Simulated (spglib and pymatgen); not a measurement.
Total pair distribution g(r) of the ideal crystal, all pairs weighted alike, broadened by a Gaussian of σ = 0.08 Å:

```
r (Å) | g(r)
      2.0 |  0.00
      2.1 |  0.01
      2.2 | ## 0.30
      2.3 | ################# 2.29
      2.4 | ########################### 3.78
      2.5 | ############ 1.63
      2.6 | ### 0.37
      2.7 |  0.05
      2.8 | # 0.20
      2.9 | ####### 0.99
      3.0 | ######### 1.22
      3.1 | ############### 2.11
      3.2 | ############################## 4.15
      3.3 | ############## 1.97
      3.4 | ## 0.26
      3.5 | ## 0.33
      3.6 | #### 0.53
      3.7 | ###### 0.76
      3.8 | #### 0.59
      3.9 | # 0.11
      4.0 | # 0.15
      4.1 | ######### 1.26
      4.2 | ################### 2.59
      4.3 | ######### 1.31
      4.4 | # 0.16
      4.5 |  0.01
      4.6 |  0.06
      4.7 | ###### 0.79
      4.8 | ################# 2.30
      4.9 | ############ 1.60
      5.0 | ## 0.31
      5.1 | ## 0.23
      5.2 | ######## 1.17
      5.3 | ########## 1.41
      5.4 | ##### 0.71
      5.5 | ####### 0.95
      5.6 | ########### 1.54
      5.7 | ########### 1.54
      5.8 | ###### 0.88
      5.9 | ############# 1.79
      6.0 | ########### 1.47
```

### Question
Which structure gives this pair distribution?
A) GdCoSi3, I4mm (No. 107), a = b = 4.0717 Å, c = 9.6364 Å, α = β = γ = 90.00°
B) CeSi3Os, I4mm (No. 107), a = b = 4.2126 Å, c = 9.9912 Å, α = β = γ = 90.00°
C) Gd(SiOs)2, I4/mmm (No. 139), a = b = 4.1817 Å, c = 9.6601 Å, α = β = γ = 90.00°

### Answer
C, Gd(SiOs)2, I4/mmm (No. 139), a = b = 4.1817 Å, c = 9.6601 Å, α = β = γ = 90.00°

Other candidates: CeSi3Os, DFT-relaxed, Materials Project mp-1068364; GdCoSi3, DFT-relaxed, Materials Project mp-1069379.

The structure is the DFT-relaxed one (GGA, GGA+U or r2SCAN) of Materials Project entry mp-21408. (spglib and pymatgen; tolerance 0.01 Å.)
